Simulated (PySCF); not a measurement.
Gas-phase reaction: 4 SnF₃ + 2 SnCl₃ → 3 SnF₄ + 3 SnCl₂

Energies from PySCF, thermal terms from the rigid-rotor harmonic-oscillator model, ideal gas at 1 bar. † marks an energy on the PBE0/def2-TZVP geometry and frequencies; other levels use their own. Open shells (unrestricted): SnF₃ (multiplicity 2), SnCl₃ (multiplicity 2); the rest are closed-shell singlets. Sn: scalar-relativistic def2 core potential, no spin-orbit coupling. SnF₃, SnCl₃: computed as isolated molecules; such fragments, hydroxides, amides, oligomers or adducts are transient or little studied in the gas. The harmonic model lacks anharmonicity and excited electronic states, which grow with temperature; levels with a mode under 35 cm⁻¹ are left out. Soft modes under 120 cm⁻¹ make the harmonic entropy rough for SnCl₃, SnCl₂.

ΔH° and ΔS° at 298 K: BLYP/def2-TZVP† -429 kJ, -75 J/K; PBE/def2-SVP -410 kJ, -81 J/K; PBE0/def2-SVP† -440 kJ, -75 J/K; PBE0/def2-TZVP -453 kJ, -75 J/K; r2SCAN/def2-TZVP† -417 kJ, -75 J/K.

Q: With the heat capacities included, give log10 K (1 bar) at 500, 600, 1400, 1600, 2500 K from BLYP/def2-TZVP†, PBE/def2-SVP, PBE0/def2-SVP†, PBE0/def2-TZVP, r2SCAN/def2-TZVP†.

A: 
```csv
T (K),BLYP/def2-TZVP†,PBE/def2-SVP,PBE0/def2-SVP†,PBE0/def2-TZVP,r2SCAN/def2-TZVP†
500,40.9,38.6,42.0,43.4,39.5
600,33.4,31.4,34.3,35.5,32.3
1400,11.9,10.9,12.3,12.8,11.4
1600,9.9,9.0,10.3,10.7,9.5
2500,4.8,4.1,5.1,5.3,4.6
```
